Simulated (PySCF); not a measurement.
C2H2, SMILES [C]=C (connectivity only; charge and spin as stated), neutral, multiplicity 1.

The structure is a stationary point at PBE0-D3(BJ)/def2-TZVPD. The isomer is the one that the SMILES or the coordinates give; other isomers of the formula were not compared.

Two levels are set side by side: TDA-PBE/def2-TZVPD (PySCF) and ADC(2)/aug-cc-pVDZ (PySCF). Vertical, same geometry; the bases differ. Differences are taken from unrounded values.

```
quantity                        ADC(2)
------------------------------  ------
lowest singlet excitation (eV)    3.68
```

Question: What does TDA-PBE give, and how far is it from ADC(2)? (Estimate from the structure and the level; the computed values follow.)

Answer: 
| quantity | TDA-PBE | TDA-PBE minus ADC(2) |
|---|---|---|
| lowest singlet excitation (eV) | 3.59 | -0.09 |

Rough cost on one machine, each run with all the roots and properties that it gave: ADC(2) against TDA-PBE within a factor of 2.
